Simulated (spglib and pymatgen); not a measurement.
## Mn(SbO$_{2}$)$_{2}$: a form to analyse

Space group P4₂/mbc (No. 135); a = 8.6845 Å, b = 8.6845 Å, c = 6.0125 Å, α = 90.00°, β = 90.00°, γ = 90.00°

| atom | site | symmetry | x | y | z |
|---|---|---|---|---|---|
| Mn | 4d | 2.22 | 0.0000 | 0.5000 | 0.2500 |
| Sb | 8h | m.. | 0.1785 | 0.1668 | 0.0000 |
| O | 8h | m.. | 0.4017 | 0.1449 | 0.0000 |
| O | 8g | ..2 | 0.1792 | 0.3208 | 0.2500 |

With the formal charges Mn +2, Sb +3, O -2, give the electrostatic site potentials and the Ewald energy per formula unit.

Ewald energy -198.95 eV per Mn(SbO2)2 (-19196 kJ/mol). Potentials: Mn (4d) -28.75 V, Sb (8h) -29.88 V, O (8h) 19.32 V, O (8g) 20.95 V (zero of potential: the cell average). This is the point-charge term alone, without repulsion, polarisation or covalency.

Structure: Materials Project mp-19231, relaxed with DFT. Worked out with spglib and pymatgen to 0.01 Å.
